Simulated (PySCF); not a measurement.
A structure optimised at r2SCAN-D4/def2-TZVP, used in a PySCF frequency run:

```xyz
5

Sn     0.3013     0.3712     0.0000
F     -1.3731     1.3035     0.0000
Cl    -0.2819    -1.8697     0.0000
H      1.0428     0.7463    -1.4769
H      1.0428     0.7463     1.4769
```
Charge 0, spin multiplicity 1.

**Question.** Write its SMILES, formula and point group.

**Answer.** [F][SnH2][Cl], ClFH2Sn, Cs

**Question.** What are its rotational constants (standard atomic weights)?

**Answer.** 9.0280, 2.8394, 2.2444 GHz
